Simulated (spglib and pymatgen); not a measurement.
**Nd(CuGe)2: one structure**

A powder of Nd(CuGe)₂ is tetragonal.

Simulated powder pattern, Cu Kα1, λ = 1.54056 Å (kinematic, ideal powder, no thermal factors, no anomalous dispersion; the 18 strongest lines at most, above 1 %, up to 2θ = 90°):

| 2θ (°) | I/Imax (%) |
|---|---|
| 23.19 | 4.3 |
| 30.53 | 22 |
| 34.17 | 82 |
| 35.29 | 5.4 |
| 35.37 | 100 |
| 43.72 | 63 |
| 47.34 | 11 |
| 49.94 | 30 |
| 56.63 | 38 |
| 57.39 | 4.9 |
| 63.39 | 16 |
| 63.55 | 20 |
| 68.51 | 23 |
| 72.13 | 4.0 |
| 74.17 | 8.4 |
| 74.63 | 6.1 |
| 74.88 | 21 |
| 84.89 | 6.4 |

### Question
Index the lines and give the lattice centring and cell parameters.

### Answer
Centring I, a = 4.137 Å, b = 4.137 Å, c = 10.166 Å, α = 90.00°, β = 90.00°, γ = 90.00°. Lines: 23.19° (101), 30.53° (110), 34.17° (103), 35.29° (004), 35.37° (112), 43.72° (200), 47.34° (114), 49.94° (105), 56.63° (213), 57.39° (204), 63.39° (116), 63.55° (220), 68.51° (215), 72.13° (310), 74.17° (303), 74.63° (008), 74.88° (312), 84.89° (305). The structure behind the pattern has space group I4/mmm (No. 139); the lines alone need not fix it.

The structure is the DFT-relaxed one (GGA, GGA+U or r2SCAN) of Materials Project entry mp-3177. (spglib and pymatgen; tolerance 0.01 Å.)
